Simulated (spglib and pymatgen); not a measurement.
# DySbIr structure problem

Space group Pnma (No. 62); a = 7.1617 Å, b = 4.5160 Å, c = 7.8399 Å, α = 90.00°, β = 90.00°, γ = 90.00°

```tsv
atom	site	symmetry	x	y	z
Dy	4c	.m.	0.0124	0.2500	0.6938
Sb	4c	.m.	0.1789	0.2500	0.0882
Ir	4c	.m.	0.2925	0.2500	0.4128
```

List the spots of the zero-order Laue zone for the beam along [210].

one of each Friedel pair, out to 0.96 1/Å (kinematic intensities, thin crystal, no double diffraction; above 0.5 % of the strongest):

```json
[
 {"hkl": "002", "g (1/Å)": "0.255", "d (Å)": "3.920", "I (%)": "2.7"},
 {"hkl": "1 -2 1", "g (1/Å)": "0.482", "d (Å)": "2.077", "I (%)": "5.2"},
 {"hkl": "1 -2 -1", "g (1/Å)": "0.482", "d (Å)": "2.077", "I (%)": "5.2"},
 {"hkl": "004", "g (1/Å)": "0.510", "d (Å)": "1.960", "I (%)": "92"},
 {"hkl": "1 -2 2", "g (1/Å)": "0.530", "d (Å)": "1.887", "I (%)": "2.2"},
 {"hkl": "1 -2 -2", "g (1/Å)": "0.530", "d (Å)": "1.887", "I (%)": "2.2"},
 {"hkl": "1 -2 3", "g (1/Å)": "0.602", "d (Å)": "1.662", "I (%)": "45"},
 {"hkl": "1 -2 -3", "g (1/Å)": "0.602", "d (Å)": "1.662", "I (%)": "45"},
 {"hkl": "1 -2 4", "g (1/Å)": "0.690", "d (Å)": "1.450", "I (%)": "4.9"},
 {"hkl": "1 -2 -4", "g (1/Å)": "0.690", "d (Å)": "1.450", "I (%)": "4.9"},
 {"hkl": "006", "g (1/Å)": "0.765", "d (Å)": "1.307", "I (%)": "81"},
 {"hkl": "1 -2 5", "g (1/Å)": "0.789", "d (Å)": "1.268", "I (%)": "100"},
 {"hkl": "1 -2 -5", "g (1/Å)": "0.789", "d (Å)": "1.268", "I (%)": "100"},
 {"hkl": "2 -4 0", "g (1/Å)": "0.929", "d (Å)": "1.077", "I (%)": "6.2"},
 {"hkl": "2 -4 2", "g (1/Å)": "0.963", "d (Å)": "1.038", "I (%)": "51"},
 {"hkl": "2 -4 -2", "g (1/Å)": "0.963", "d (Å)": "1.038", "I (%)": "51"}
]
```

Structure: Materials Project mp-1212836, relaxed with DFT. By spglib and pymatgen, symprec 0.01 Å.
